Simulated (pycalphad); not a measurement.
## Effect of Li content in Al-Li-Mg

Source of the numbers: pycalphad with the COST 507 light-alloy database (1999); pressure 1 atm. These are 1990s assessments: newer ones move some temperatures and phases. Amounts are mole fractions of atoms. Kinetics are ignored, which matters at the lower temperatures.

```
alloy                         liquidus (°C)  first solid  solidus (°C)           phases at 127 °C
----------------------------  -------------  -----------  ------------  -------------------------
Al-0.02575Li-0.3156Mg (wt.%)            659          fcc           655                   fcc 1.00
Al-0.1006Li-0.3163Mg (wt.%)             659          fcc           656                   fcc 1.00
Al-0.1499Li-0.3168Mg (wt.%)             659          fcc           656                   fcc 1.00
Al-0.3037Li-0.3182Mg (wt.%)             659          fcc           656  fcc 1.00, ALLI under 0.01
Al-0.4061Li-0.3191Mg (wt.%)             659          fcc           656        fcc 0.99, ALLI 0.01
```

Database names, with the compositions (at.%) that they take in these runs: ALLI: Al 52 Li 47.
